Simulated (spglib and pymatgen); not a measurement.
Space group I-4 (No. 82); a = b = 5.3060 Å, c = 10.3576 Å, α = β = γ = 90.00°

```json
[
 {"atom": "Al", "site": "2b", "symmetry": "-4..", "x": "0.0000", "y": "0.0000", "z": "0.5000"},
 {"atom": "Al", "site": "2d", "symmetry": "-4..", "x": "0.5000", "y": "0.0000", "z": "0.2500"},
 {"atom": "Zn", "site": "2a", "symmetry": "-4..", "x": "0.0000", "y": "0.0000", "z": "0.0000"},
 {"atom": "S", "site": "8g", "symmetry": "1", "x": "0.2435", "y": "0.2430", "z": "0.3709"}
]
```

Describe the stacking of atomic layers parallel to (101) and the surface mesh of an ideal cut.

Surface mesh 5.306 Å × 6.395 Å, angle 114.5°, area 30.87 Å². The stacking repeats (up to a lateral shift) every 4.722 Å. Layers (atoms within 0.1 Å grouped), per mesh:

```csv
layer,height (Å),atoms,gap to next (Å)
1,0.00,S,0.54
2,0.54,Al,0.54
3,1.08,S,0.64
4,1.72,Al,0.58
5,2.30,S,0.60
6,2.90,Zn,0.60
7,3.50,S,1.22
```

Structure: Materials Project mp-1096810, relaxed with DFT. (spglib and pymatgen; tolerance 0.01 Å.)
